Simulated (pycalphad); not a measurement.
**Effect of Cu content in Mg-Zn-Cu**

Computed with pycalphad from the COST 507 light-alloy database (1999), at 1 atm. The data set is of 1999 and partly superseded. Phase fractions are per mole of atoms. Diffusion is slow at the low end, where real alloys seldom reach equilibrium.

```
alloy                     liquidus (K)  first solid  solidus (K)                       phases at 350 K
------------------------  ------------  -----------  -----------  ------------------------------------
Mg-3.82Zn-2.38Cu (at.%)            872          hcp          721              hcp 0.91, LAVES_C15 0.09
Mg-3.82Zn-4.76Cu (at.%)            851          hcp          714  hcp 0.85, LAVES_C15 0.10, CUMG2 0.05
Mg-3.82Zn-9.52Cu (at.%)            805          hcp          714  hcp 0.70, CUMG2 0.19, LAVES_C15 0.10
Mg-3.82Zn-14.28Cu (at.%)           751          hcp          714  hcp 0.56, CUMG2 0.33, LAVES_C15 0.10
```

Database names, with the compositions (at.%) that they take in these runs: LAVES_C15: Zn 32-41 Mg 33 Cu 26-34; CUMG2: Mg 67 Cu 33.
